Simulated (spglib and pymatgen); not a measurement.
MnF$_{3}$ structure problem

An unreduced description of a crystal follows.

```
MnF3
1.0
    0.00000     5.59539     3.87136
    0.00000     0.00000     3.87136
    5.40336     5.59539     3.87136
F Mn
6 2
Direct
  0.96163   0.22948   0.85592
  0.49091   0.41942   0.63670
  0.58175   0.10936   0.35592
  0.49091   0.91942   0.13670
  0.02019   0.60936   0.41748
  0.40007   0.72948   0.91748
  0.49091   0.41942   0.13670
  0.49091   0.91942   0.63670
```

Question: Determine the space group and list the independent atoms.

Answer: Orthorhombic, point group mmm, Pearson symbol oP8; the primitive cell holds 8 atoms. Sites, in one of the equivalent choices of origin:

Space group Pbam (No. 55); a = 5.4034 Å, b = 5.5954 Å, c = 3.8714 Å, α = β = γ = 90.00°

```csv
atom,site,symmetry,x,y,z
Mn,2d,..2/m,0.0000,0.5000,0.5000
F,2c,..2/m,0.0000,0.5000,0.0000
F,4h,..m,0.2808,0.3101,0.5000
```

Coordinates from mp-764949 of the Materials Project (computed, not measured). By spglib and pymatgen, symprec 0.01 Å.
